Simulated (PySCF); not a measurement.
Gas-phase reaction: 3 GeF₄ + 3 GeCl₂ ⇌ 4 GeF₃ + 2 GeCl₃

Method: PySCF energies plus ideal-gas RRHO corrections (1 bar). † marks an energy on the PBE0/def2-TZVP geometry and frequencies; other levels use their own. MP2 freezes the core. Open shells (unrestricted): GeF₃ (multiplicity 2), GeCl₃ (multiplicity 2); the rest are closed-shell singlets. Ge: all electrons, no relativistic terms. GeF₃, GeCl₃: computed as isolated molecules; such fragments, hydroxides, amides, oligomers or adducts are transient or little studied in the gas. MP2 isn't extrapolated to the basis-set limit.

ωB97M-V/def2-TZVP† gives ΔH°(298 K) = 606 kJ.

### Question
What do PBE0/def2-QZVP†, PBE0/def2-TZVP, MP2/def2-TZVPP† give?

### Answer
PBE0/def2-QZVP†: 564 kJ; PBE0/def2-TZVP: 562 kJ; MP2/def2-TZVPP†: 617 kJ. For scale, ΔH°(298 K) is 606 kJ at this level, 604 kJ at ωB97X-V/def2-TZVP†, and runs from 384 to 631 kJ over the 19 levels computed.
